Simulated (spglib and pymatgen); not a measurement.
## K3GdF6: one structure

Consider the following.

```
CELL_PARAMETERS angstrom
      6.32103     0.00000     0.00000
      0.00000     6.61069     0.00000
     -6.05830     0.00000     8.98120
ATOMIC_POSITIONS crystal
  K  0.72170 0.94291 0.24235
  K  0.27830 0.05709 0.75765
  K  0.27830 0.44291 0.25765
  K  0.72170 0.55709 0.74235
  K  0.50000 0.00000 0.50000
  K  0.50000 0.50000 0.00000
  Gd 0.00000 0.50000 0.50000
  Gd 0.00000 0.00000 0.00000
  F  0.89662 0.93264 0.77167
  F  0.10338 0.06736 0.22833
  F  0.10338 0.43264 0.72833
  F  0.89662 0.56736 0.27167
  F  0.25288 0.72879 0.07928
  F  0.74712 0.27121 0.92072
  F  0.74712 0.22879 0.42072
  F  0.25288 0.77121 0.57928
  F  0.33648 0.32093 0.55195
  F  0.66352 0.67907 0.44805
  F  0.66352 0.82093 0.94805
  F  0.33648 0.17907 0.05195
```

Q: Determine the space group and list the independent atoms.

A: Monoclinic, point group 2/m, Pearson symbol mP20; the primitive cell holds 20 atoms. Sites, in one of the equivalent choices of origin:

Space group P2₁/c (No. 14); a = 6.3210 Å, b = 6.6107 Å, c = 10.8335 Å, α = 90.00°, β = 124.00°, γ = 90.00°

```json
[
 {"atom": "K", "site": "4e", "symmetry": "1", "x": "0.2783", "y": "0.4429", "z": "0.2577"},
 {"atom": "K", "site": "2d", "symmetry": "-1", "x": "0.5000", "y": "0.0000", "z": "0.5000"},
 {"atom": "Gd", "site": "2a", "symmetry": "-1", "x": "0.0000", "y": "0.0000", "z": "0.0000"},
 {"atom": "F", "site": "4e", "symmetry": "1", "x": "0.1034", "y": "0.0674", "z": "0.2283"},
 {"atom": "F", "site": "4e", "symmetry": "1", "x": "0.2529", "y": "0.7288", "z": "0.0793"},
 {"atom": "F", "site": "4e", "symmetry": "1", "x": "0.3365", "y": "0.1791", "z": "0.0520"}
]
```

Structure: Materials Project mp-13229, relaxed with DFT. Analysis: spglib and pymatgen, 0.01 Å.
